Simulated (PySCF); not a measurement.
Gas-phase reaction: C₄H₁₀ (n-butane) = C₄H₆ (butadiene) + 4 H

Computed with PySCF (xtb for GFN2) and rigid-rotor harmonic-oscillator thermochemistry at 1 bar. The comparison is the NASA 1993 polynomial table, which mixes measured and estimated data. S°(298 K) at PBE0/def2-TZVP differs from the NASA 1993 table for C₄H₁₀ (n-butane) (-9 J/mol/K); whether the harmonic model or the table's entry is off was not settled. † marks an energy on the PBE0/def2-TZVP geometry and frequencies; other levels use their own. CCSD(T) freezes the core. 6-31G* has spherical d functions here. Open shells (unrestricted): H (multiplicity 2); the rest are closed-shell singlets. GFN2 has no spin-polarisation term. CCSD(T) isn't extrapolated to the basis-set limit. The harmonic model lacks anharmonicity and excited electronic states, which grow with temperature; levels with a mode under 35 cm⁻¹ are left out. Internal rotation in C₄H₁₀ (n-butane), C₄H₆ (butadiene) is treated as a harmonic vibration of one conformer, which makes the entropy rough.

log10 K (1 bar standard state):

| T (K) | table | CCSD(T)/def2-SVP† | GFN2-xTB | HF/6-31G* | HF/def2-TZVP† |
|---|---|---|---|---|---|
| 500 | -93.0 | -89.5 | -113.6 | -71.3 | -69.6 |
| 800 | -48.9 | -46.6 | -61.6 | -35.1 | -34.2 |
| 1400 | -16.9 | -15.6 | -24.0 | -8.9 | -8.5 |
| 1600 | -11.6 | -10.4 | -17.7 | -4.5 | -4.2 |
| 2500 | 2.1 | 2.7 | -1.9 | 6.6 | 6.7 |
Ten kJ in ΔG° is worth 1.04 decades in K at 500 K and 0.21 at 2500 K.
